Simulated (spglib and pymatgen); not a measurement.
Space group P6₃/mcm (No. 193); a = b = 9.7429 Å, c = 6.3386 Å, α = β = 90.00°, γ = 120.00°

```
atom  site  symmetry       x       y       z
----  ----  --------  ------  ------  ------
La      6g       m2m  0.3810  0.3810  0.2500
Zr      2b      -3.m  0.0000  0.0000  0.0000
Sb      4d       3.2  0.3333  0.6667  0.0000
Sb      6g       m2m  0.2577  0.2577  0.7500
```

Question: Generate every atomic position in the conventional cell.

Answer: 18 atoms, in fractional coordinates:

```tsv
atom	x	y	z
La	0.0000	0.3810	0.7500
La	0.0000	0.6190	0.2500
La	0.3810	0.0000	0.7500
La	0.3810	0.3810	0.2500
La	0.6190	0.0000	0.2500
La	0.6190	0.6190	0.7500
Zr	0.0000	0.0000	0.0000
Zr	0.0000	0.0000	0.5000
Sb	0.3333	0.6667	0.0000
Sb	0.3333	0.6667	0.5000
Sb	0.6667	0.3333	0.0000
Sb	0.6667	0.3333	0.5000
Sb	0.0000	0.2577	0.2500
Sb	0.0000	0.7423	0.7500
Sb	0.2577	0.0000	0.2500
Sb	0.2577	0.2577	0.7500
Sb	0.7423	0.0000	0.7500
Sb	0.7423	0.7423	0.2500
```

Coordinates from mp-9435 of the Materials Project (computed, not measured). (spglib and pymatgen; tolerance 0.01 Å.)
